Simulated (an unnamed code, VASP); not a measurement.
# InP: VASP beside the unnamed code

Aim: how closely do two programs agree when they are given the same cell, functional and k mesh?

Calculated with the unnamed code; plane waves, with VASP 6.6.1 beside it; zone-centre phonons at LDA.

## Step 1: The starting structure

It takes space group F-43m (No. 216, cubic). The conventional cell has a = 5.829 Å, b = 5.829 Å, c = 5.829 Å, α = 90.00°, β = 90.00°, γ = 90.00°. Nearest to In lie 4 P at 2.52 Å. Nearest to P lie 4 In at 2.52 Å. Farther neighbours are not listed.

## Step 2: VASP: zone-centre phonons, LDA

Second derivatives magnify differences that forces hide, and they need a tight electronic threshold.

Lines of VASP's logs that name or quote its potential files are left out.

INCAR

```
SYSTEM = InP
PREC = Accurate
ENCUT = 450
EDIFF = 1E-08
NELM = 100
ISMEAR = 0
SIGMA = 0.03
LREAL = .FALSE.
ALGO = Normal
GGA = CA
NBANDS = 15
LORBIT = 11
LWAVE = .FALSE.
LCHARG = .FALSE.
KPAR = 4
IBRION = 6
NFREE = 2
POTIM = 0.015
NSW = 1
ISIF = 2
```

POSCAR

```
InP
1.0
    0.0000000000      2.9143661100      2.9143661100
    2.9143661100      0.0000000000      2.9143661100
    2.9143661100      2.9143661100      0.0000000000
In P
1 1
Direct
    0.0000000000      0.0000000000      0.0000000000
    0.7500000000      0.7500000000      0.7500000000
```

KPOINTS

```
Automatic mesh
0
Gamma
10 10 10
0 0 0
```

PAW data sets: In_d and P (LDA family, release 64).

On the command line:

```
$ mpirun -np 4 vasp_std
```

Numbers of over 12 decimals in the logs are rounded to 6 here.

Output:

```text
[banner, memory and clock lines left out]
running    4 mpi-ranks, on    1 nodes
 distrk:  each k-point on    1 cores,    4 groups
 distr:  one band on    1 cores,    1 groups

 POSCAR found type information on POSCAR InP
 POSCAR found :  2 types and       2 ions
 LDA part: xc-table for (Slater(with rela. corr.)+CA(PZ))
 , standard interpolation
 POSCAR, INCAR and KPOINTS ok, starting setup
 FFT: planning ... GRIDC
 FFT: planning ... GRID_SOFT
 FFT: planning ... GRID
 WAVECAR not read
 entering main loop
       N       E                     dE             d eps       ncg     rms          rms(c)
DAV:   1     0.106299204816E+03    0.10630E+03   -0.77595E+03  1410   0.122E+03
DAV:   2    -0.278134443658E+01   -0.10908E+03   -0.10431E+03  1529   0.289E+02
DAV:   3    -0.991940081854E+01   -0.71381E+01   -0.71029E+01  1865   0.773E+01
DAV:   4    -0.101084469365E+02   -0.18905E+00   -0.18899E+00  1694   0.137E+01
DAV:   5    -0.101171815033E+02   -0.87346E-02   -0.87343E-02  2190   0.252E+00    0.598E+00
DAV:   6    -0.972268386320E+01    0.39450E+00   -0.61138E-01  2244   0.136E+01    0.357E+00
DAV:   7    -0.967980862727E+01    0.42875E-01   -0.15329E-01  2004   0.332E+00    0.119E+00
DAV:   8    -0.967458199807E+01    0.52266E-02   -0.13989E-02  1913   0.145E+00    0.401E-01
DAV:   9    -0.967433694849E+01    0.24505E-03   -0.11768E-03  1921   0.420E-01    0.182E-01
DAV:  10    -0.967436708954E+01   -0.30141E-04   -0.15498E-04  2192   0.138E-01    0.115E-01
DAV:  11    -0.967437074479E+01   -0.36552E-05   -0.26501E-05  2206   0.818E-02    0.637E-02
DAV:  12    -0.967436842470E+01    0.23201E-05   -0.51414E-06  1837   0.236E-02    0.130E-02
DAV:  13    -0.967436839090E+01    0.33795E-07   -0.36239E-07  1719   0.355E-03    0.111E-02
DAV:  14    -0.967436836070E+01    0.30196E-07   -0.45547E-08  1837   0.324E-03    0.323E-03
DAV:  15    -0.967436834999E+01    0.10712E-07   -0.33840E-08  1697   0.175E-03    0.851E-04
DAV:  16    -0.967436835006E+01   -0.69576E-10   -0.13302E-09   985   0.251E-04
   1 F= -.96743684E+01 E0= -.96743684E+01  d E =-.939260E-15
[...]
2 F= -.96734369E+01 E0= -.96734369E+01  d E =-.704360E-13
[...]
3 F= -.96734369E+01 E0= -.96734369E+01  d E =-.710449E-13
[...]
4 F= -.96734439E+01 E0= -.96734439E+01  d E =-.713435E-13
 Finite differences progress:
  Degree of freedom:   2/  2
  Displacement:        1/  2
  Total:               3/  4
 bond charge predicted
       N       E                     dE             d eps       ncg     rms          rms(c)
DAV:   1    -0.967174119977E+01    0.17027E-02   -0.25727E-01  5151   0.218E+00    0.249E-01
DAV:   2    -0.967355646651E+01   -0.18153E-02   -0.21125E-02  6823   0.964E-01    0.749E-02
DAV:   3    -0.967345882371E+01    0.97643E-04   -0.40046E-04  6082   0.171E-01    0.333E-02
DAV:   4    -0.967344417178E+01    0.14652E-04   -0.81764E-05  6808   0.788E-02    0.109E-02
DAV:   5    -0.967344399968E+01    0.17210E-06   -0.15432E-05  6145   0.285E-02    0.797E-03
DAV:   6    -0.967344400588E+01   -0.61966E-08   -0.12124E-06  6544   0.101E-02    0.383E-03
DAV:   7    -0.967344394079E+01    0.65090E-07   -0.21851E-07  6610   0.453E-03    0.120E-03
DAV:   8    -0.967344394166E+01   -0.86720E-09   -0.66008E-08  6923   0.155E-03
   5 F= -.96734439E+01 E0= -.96734439E+01  d E =-.712792E-13
 Finite differences progress:
  Degree of freedom:   2/  2
  Displacement:        2/  2
  Total:               4/  4
```

From OUTCAR (step 2):

```text
ion  position               nearest neighbor table
   1  0.000  0.000  0.000-   2 2.52   2 2.52   2 2.52   2 2.52
   2  0.750  0.750  0.750-   1 2.52   1 2.52   1 2.52   1 2.52

  LATTYP: Found a face centered cubic cell.
 ALAT       =     5.8287322200

 Subroutine GETGRP returns: Found 24 space group operations
 (whereof 24 operations were pure point group operations)

The static configuration has the point symmetry T_d .

 Found     47 irreducible k-points:

   k-points           NKPTS =     47   k-points in BZ     NKDIM =     47   number of bands    NBANDS=     15

   dimension x,y,z NGX =    30 NGY =   30 NGZ =   30
   dimension x,y,z NGXF=    60 NGYF=   60 NGZF=   60

   ENCUT  =  450.0 eV  33.07 Ry    5.75 a.u.   7.13  7.13  7.13*2*pi/ulx,y,z

   NELECT =      18.0000    total number of electrons

 k-points in reciprocal lattice and weights: Automatic mesh
   0.00000000  0.00000000  0.00000000       0.001
   0.10000000  0.00000000  0.00000000       0.008
   0.20000000  0.00000000  0.00000000       0.008
   0.30000000  0.00000000  0.00000000       0.008
   0.40000000  0.00000000  0.00000000       0.008
   0.50000000  0.00000000  0.00000000       0.004
   0.10000000  0.10000000  0.00000000       0.006
   0.20000000  0.10000000  0.00000000       0.024
   0.30000000  0.10000000  0.00000000       0.024
[...]
-0.30000000  0.40000000  0.20000000       0.024
  -0.30000000  0.50000000  0.20000000       0.012

 average (electrostatic) potential at core
       1 -95.0723       2 -83.8433

 E-fermi :   5.3527

 k-point     1 :       0.0000    0.0000    0.0000
  band No.  band energies     occupation
    ...
      5      -8.8662      2.00000
      6      -6.4675      2.00000
      7       5.1638      2.00000
      8       5.1933      2.00000
      9       5.2209      2.00000
     10       5.7939      0.00000
     11       9.1388      0.00000
     12       9.1558      0.00000
     13       9.1745      0.00000
     14      13.5558      0.00000
    ...

 k-point     2 :       0.1000    0.0000    0.0000
  band No.  band energies     occupation
    ...
      5      -8.8662      2.00000
      6      -6.3488      2.00000
      7       3.9965      2.00000
      8       5.0332      2.00000
      9       5.0734      2.00000
     10       6.6077      0.00000
     11       9.2155      0.00000
     12       9.3403      0.00000
     13       9.3690      0.00000
     14      14.1326      0.00000
    ...

 k-point     3 :       0.2000    0.0000    0.0000
  band No.  band energies     occupation
    ...
      5      -8.8649      2.00000
      6      -6.0073      2.00000
      7       2.4302      2.00000
      8       4.7386      2.00000
      9       4.7824      2.00000
     10       6.9047      0.00000
     11       9.7090      0.00000
     12       9.7578      0.00000
     13       9.8672      0.00000
     14      13.6950      0.00000
    ...

  Total       -0.0003709      0.0022848      0.0022848      0.0000000     -0.1244458      0.0000000
  in kB       -0.0120040      0.0739428      0.0739428      0.0000000     -4.0274362      0.0000000
  external PRESSURE =       0.0452939 kB  Pullay stress =       0.0000000 kB

  energy-cutoff  :      450.00
  volume of cell :       49.51
      direct lattice vectors                 reciprocal lattice vectors
     0.000000000  2.914366110  2.914366110    -0.171563895  0.171563895  0.171563895
     2.914366110  0.000000000  2.914366110     0.171563895 -0.171563895  0.171563895
     2.914366110  2.914366110  0.000000000     0.171563895  0.171563895 -0.171563895

 POSITION                                       TOTAL-FORCE (eV/Angst)
 -----------------------------------------------------------------------------------
      0.00000      0.00000      0.00000        -0.123212     -0.000000     -0.000000
      4.35655      4.37155      4.37155         0.123212      0.000000      0.000000
 -----------------------------------------------------------------------------------
    total drift:                               -0.000044     -0.000000     -0.000000

  FREE ENERGIE OF THE ION-ELECTRON SYSTEM (eV)
  ---------------------------------------------------
  free  energy   TOTEN  =        -9.6734439417 eV

  energy  without entropy=       -9.6734439417  energy(sigma->0) =       -9.67344394

 Eigenvectors and eigenvalues of the dynamical matrix
 ----------------------------------------------------

   1 f  =    9.075791 THz    57.024877 2PiTHz  302.735802 cm-1    37.534439 meV
             X         Y         Z           dx          dy          dz
      0.000000  0.000000  0.000000    -0.461605    0.000000    0.000000
      4.371549  4.371549  4.371549     0.887085    0.000000    0.000000

   2 f  =    9.075791 THz    57.024877 2PiTHz  302.735802 cm-1    37.534439 meV
             X         Y         Z           dx          dy          dz
      0.000000  0.000000  0.000000     0.000000    0.461605    0.000000
      4.371549  4.371549  4.371549     0.000000   -0.887085    0.000000

   3 f  =    9.075791 THz    57.024877 2PiTHz  302.735802 cm-1    37.534439 meV
             X         Y         Z           dx          dy          dz
      0.000000  0.000000  0.000000     0.000000    0.000000   -0.461605
      4.371549  4.371549  4.371549     0.000000    0.000000    0.887085

   4 f/i=    0.006976 THz     0.043832 2PiTHz    0.232695 cm-1     0.028850 meV
             X         Y         Z           dx          dy          dz
      0.000000  0.000000  0.000000     0.000000   -0.887085    0.000000
      4.371549  4.371549  4.371549     0.000000   -0.461605    0.000000

   5 f/i=    0.006976 THz     0.043832 2PiTHz    0.232695 cm-1     0.028850 meV
             X         Y         Z           dx          dy          dz
      0.000000  0.000000  0.000000     0.000000    0.000000    0.887085
      4.371549  4.371549  4.371549     0.000000    0.000000    0.461605

   6 f/i=    0.006976 THz     0.043832 2PiTHz    0.232695 cm-1     0.028850 meV
             X         Y         Z           dx          dy          dz
      0.000000  0.000000  0.000000    -0.887085    0.000000    0.000000
      4.371549  4.371549  4.371549    -0.461605    0.000000    0.000000

 ELASTIC MODULI CONTR FROM IONIC RELAXATION (kBar)
 Direction    XX          YY          ZZ          XY          YZ          ZX
 --------------------------------------------------------------------------------
 XX          -0.0000     -0.0000     -0.0000     -0.0000      0.0000     -0.0000
 YY          -0.0000     -0.0000     -0.0000     -0.0000     -0.0000      0.0000
 ZZ          -0.0000     -0.0000     -0.0000      0.0000     -0.0000     -0.0000
 XY          -0.0000     -0.0000      0.0000   -271.4125      0.0000      0.0000
 YZ           0.0000     -0.0000     -0.0000      0.0000   -271.4125      0.0000
 ZX          -0.0000      0.0000     -0.0000      0.0000      0.0000   -271.4125
 --------------------------------------------------------------------------------

 total charge
# of ion       s       p       d       tot
------------------------------------------
    1        0.846   0.803   9.899  11.547
    2        1.034   1.492   0.000   2.526
--------------------------------------------------
tot          1.880   2.294   9.899  14.074

[... 3 further parts left out ...]
```

CONTCAR:

```
InP
   1.00000000000000
     0.0000000000000000    2.9143661100000000    2.9143661100000000
     2.9143661100000000    0.0000000000000000    2.9143661100000000
     2.9143661100000000    2.9143661100000000    0.0000000000000000
  In              P
     1     1
Direct
     0.0000000000000000    0.0000000000000000    0.0000000000000000
     0.7525734584183728    0.7474265415816272    0.7474265415816272
```

The last energy, forces, stress and levels in OUTCAR belong to the last displaced cell, not to the cell of POSCAR.

## Step 3: unnamed code: zone-centre phonons, LDA

The unnamed code runs on its default PAW (the set named soft_2) files.

The same cell, functional (in two slightly different forms), mesh and smearing now go to the unnamed code, which takes its cutoff from its data sets.

input.yaml

```yaml
crystal:
  lattice:
    - [0.0, 2.91436611, 2.91436611]
    - [2.91436611, 0.0, 2.91436611]
    - [2.91436611, 2.91436611, 0.0]
  atoms:
    - { symbol: In, position: [0.0, 0.0, 0.0] }
    - { symbol: P, position: [0.75, 0.75, 0.75] }
hamiltonian:
  xc: lda
  pseudopotentials: { kind: paw }
kpoints:
  mp_grid: { grid: [10, 10, 10] }
scf:
  occupations: { method: gaussian, width: 0.03 }
phonons:
  method: dfpt
  qpoints: [[0, 0, 0]]
```

On the command line:

```
$ dft run input.yaml --threads 4 --pin off --max-ram 9216MiB --backend cpu --events-out ev --progress --plain --runs-dir out
```

Output:

```text
zone centre: on kpoints.mp_grid the ground state, and the responses unless they are solved on pairs of k-points, stand on 102 of the mesh's 1000 k-points, reduced under 8 symmetry operations, with k and −k counted as one. Each operation leaves every solved displacement unchanged or reverses it
Engine: dft, aarch64-unknown-linux-gnu
Pseudopotentials: kind: paw
Pseudopotential: In, paw, valence charge 13, recommended cutoff 420 eV (normal), In.paw
Pseudopotential: P, paw, valence charge 5, recommended cutoff 420 eV (normal), P.paw
Functional definition: SPW92
  exchange = slater_x
  correlation = pw_c
Crystal: 2 atoms, lattice volume = 49.507 Å³
Basis set: ecut = 420 eV, 941 PW (Γ), exchange–correlation on 60×60×60 points (8 copies of the dense FFT grid, shifted against one another)
Bands: 13, of which v1, the nominal top of the filled ones, is band 9 counted from 1 (8 counted from 0)
Symmetry: 24 space group operations
k-points: 102 of 1000 (irreducible under 8 space group operations, time reversal used)
Non-local potential: In, projectors of the file, l = 0: 2, l = 1: 2, l = 2: 2, l = 3: 2
Non-local potential: P, projectors of the file, l = 0: 2, l = 1: 2, l = 2: 2
PAW form: soft (Blöchl's): semilocal exchange-correlation on the pseudo side does not see the compensation charge
PAW frozen core: In, regenerated for the run's functional, and the local potential with it (the file was generated under x = pbe(κ = 0.804, μ = 0.219515), c = pbe(β = 0.066725))
PAW frozen core: P, regenerated for the run's functional, and the local potential with it (the file was generated under x = pbe(κ = 0.804, μ = 0.219515), c = pbe(β = 0.066725))
PAW one-centre angular grid: In, 590 points (default); XC on 64 Gauss nodes
PAW one-centre angular grid: P, 110 points (default); XC on 64 Gauss nodes
Initial density: superposition of atomic densities (neutral atoms: chi_scale 0, normalization atom), corrected by the library's trained network
Initial wavefunctions: pseudopotential atomic-orbital guess
Functional: x = slater, c = lda
SCF iter   1: F=—  HF=-6183.565331 eV  |F-HF|=—  |Δ(HF+E_count)|=         —  Δρ=8.24e-3  dr2=3.53e-2  ethr=1.77e-3  ⟨swp⟩=6.2  Hψ=8993  notcnv=0
preconditioner: auto → none  [insulator: Δε(μ)=0.510 eV  Ē_g=14.647 eV  σ=0.030 eV  W_gap=1.00  n_scr=14 (ndim 8)  ℏωp=22.4 eV  f_vac=0.018  D(μ)=0.00/eV (n_scr^D=0)  ε∞_Penn≈3.3]
SCF iter   2: F=—  HF=-6183.553253 eV  |F-HF|=—  |Δ(HF+E_count)|=   1.21e-2  Δρ=2.74e-3  dr2=2.09e-3  ethr=1.96e-4  ⟨swp⟩=3.4  Hψ=3071  notcnv=0
SCF iter   3: F=—  HF=-6183.552736 eV  |F-HF|=—  |Δ(HF+E_count)|=   5.17e-4  Δρ=8.47e-4  dr2=3.62e-4  ethr=1.16e-5  ⟨swp⟩=2.0  Hψ=2541  notcnv=0
SCF iter   4: F=—  HF=-6183.552647 eV  |F-HF|=—  |Δ(HF+E_count)|=   8.93e-5  Δρ=2.82e-4  dr2=2.39e-5  ethr=2.01e-6  ⟨swp⟩=3.0  Hψ=2302  notcnv=0
SCF iter   5: F=—  HF=-6183.552643 eV  |F-HF|=—  |Δ(HF+E_count)|=   3.76e-6  Δρ=2.09e-5  dr2=2.06e-7  ethr=1.33e-7  ⟨swp⟩=2.2  Hψ=1775  notcnv=0
SCF iter   6: F=—  HF=-6183.552643 eV  |F-HF|=—  |Δ(HF+E_count)|=   1.21e-7  Δρ=3.05e-6  dr2=3.80e-9  ethr=1.15e-9  ⟨swp⟩=3.0  Hψ=2216  notcnv=0
SCF iter   7: F=—  HF=-6183.552643 eV  |F-HF|=—  |Δ(HF+E_count)|=   1.08e-9  Δρ=4.16e-7  dr2=6.42e-11  ethr=2.11e-11  ⟨swp⟩=2.1  Hψ=2290  notcnv=0
SCF iter   8: F=-6183.552643 eV  HF=-6183.552643 eV  |F-HF|=3.64e-12  |Δ(HF+E_count)|=  2.64e-11  Δρ=7.77e-8  dr2=3.58e-12  ethr=1.00e-12  ⟨swp⟩=8.2  Hψ=7539  notcnv=0
SCF 1 converged in 8 iterations: F = -6183.552643 eV  dr2 = 3.58e-12
  greatest PAW one-centre occupation: 0.982 electrons in one spin orbital (limit 2), on the In atom at site 0 (counted from 0), in its partial waves of l = 2
DFPT response loops at Γ: preconditioner auto → none (the input reference at scf.mixing.eps_inf says where Resta's filter doesn't serve); β = 0.50; Broyden in place of MSR1
SCF converged after 8 iterations
Free energy (F): -6183.552643 eV
Harris-Foulkes:  -6183.552643 eV  (|F-HF|=3.64e-12)
Internal energy: -6183.552643 eV  (E = F + TS)
E sigma→0 (E₀):  -6183.552643 eV
Fermi energy:    7.241122 eV
--- Per-component energies (eV) ---
  E_band       = -53.867130
  E_kinetic    = 314.905810
  E_local      = -1392.765914  (includes V_loc(G=0)·N_el)
  E_nonlocal   = 405.761295
  E_hartree    = 546.555791
  E_xc         = -274.583978
  E_vxc        = -161.862847  (∫ρ·V_xc dr)
  E_paw        = -4556.361454  (= ΣΔE_a)
  E_vpaw       = -313.017041  (= ΣTr[D̂ρ^β])
  E_aug_tail   = 0.000029  (compensation charges beyond the density's cutoff)
  E_ewald      = -1227.466110
  E_core_change = 0.401888  (= ΣΔE_core)
  E_smearing   = -0.000000  (= −TS)
  E_closure    = -0.000000  (closes the sum)
  Σ components = -6183.552643   (vs F -6183.552643, Δ=0.00e0)
--- Band table (eV; the first three rows and the last of 102) ---
  k-point 0: bands = [... 5 lower, -4.7190, 6.9542, 6.9542, 6.9542, 7.5263, 10.9118, 10.9118, 10.9118]
  k-point 1: bands = [... 5 lower, -4.6000, 5.7324, 6.8227, 6.8227, 8.3505, 10.9805, 11.1056, 11.1056]
  k-point 2: bands = [... 5 lower, -4.2576, 4.1636, 6.5268, 6.5268, 8.6573, 11.4915, 11.4915, 11.6225]
  k-point 101: bands = [... 5 lower, -2.1406, 1.1423, 3.9372, 3.9555, 10.6174, 10.9150, 12.9942, 13.4081]
--- Phonons (Γ-DFPT): 2 representative perturbations + reference, on 102 of 1000 k-points (Σ response iterations 6) ---
  k mesh reduced under 8 symmetry operations, with k and −k counted as one. Each operation leaves every solved displacement unchanged or reverses it
  ASR residual: 7.481e-5 → 0.000e0 eV/Å²; symmetrization residual: 2.236e-6 eV/Å²
  ASR residual per site (eV/Å²): 1.19e-5 7.48e-5
  Γ frequencies (cm⁻¹): 0.00 0.00 0.00 303.35 303.35 303.35
  non-analytic LO–TO correction: not included (Born effective charges unavailable; polar crystals: no LO–TO splitting at Γ)
--- Phonons (arbitrary-q DFPT): 1 explicit q-point ---
  q = [0, 0, 0] (of the zone-centre solve; hermiticity 5.42e-7, symmetrization 1.12e-13): -0.00 0.00 0.00 303.35 303.35 303.35
  sum rule: each row above includes the acoustic sum rule's correction from the zone centre's row sums; it moved no ω² by more than (0.81 cm⁻¹)²
```

The job ended after 5.3 s (4 threads of Arm Neoverse V2, shared host; peak memory 0.51 GiB; 19 s of CPU time).

## Step 4: Side by side

Known differences besides the PAW data sets themselves: the two LDA forms differ slightly; the cutoff is 420 eV in the unnamed code and 450 eV in VASP; the unnamed code makes its cores anew for this functional, VASP keeps those of its LDA data sets; VASP uses finite displacements, the unnamed code perturbation theory. Total energies have different zeros and are not compared.

The two programs side by side:

| quantity | unnamed code | VASP | difference |
| --- | --- | --- | --- |
| mode 4 to 6 (cm⁻¹) | 303.4 | 302.7 | +0.20 % |

## Step 5: Summary of results

```
difference in mode 4 to 6 (zone-centre phonons, LDA) : 0.20 %
```

In words: The difference in mode 4 to 6 is 0.20 % (zone-centre phonons, LDA), within the 3 % picked in this series as the mark of a large difference. Differences of this kind measure data sets and numerical settings, not the functional's error against experiment.

[Lines on the potential files, build, host, timing and source positions are cut from VASP's logs without a mark.]

[Logs are printed without paths, hosts, clocks, repeated set-up lines and the standing remarks that a program may print on its own settings, such as how far it seeks lower states.]

[Hosts, paths, dates, database ids (printed as entryN), source tags and the programs' standing remarks are cut or masked in the printed files.]
